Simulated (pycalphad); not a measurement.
Effect of Mg content in Li-Mg

Computed with pycalphad from the COST 507 light-alloy database (1999), at 1 atm. The database dates from 1999; later assessments differ in places, in temperatures and in the compounds included. Amounts are mole fractions of atoms.

```
alloy              liquidus (°C)  first solid  solidus (°C)  phases at 137 °C
-----------------  -------------  -----------  ------------  ----------------
Li-10.55Mg (at.%)            251          bcc           211          bcc 1.00
Li-42.2Mg (at.%)             495          bcc           413          bcc 1.00
Li-84.4Mg (at.%)             614          hcp           597          hcp 1.00
```
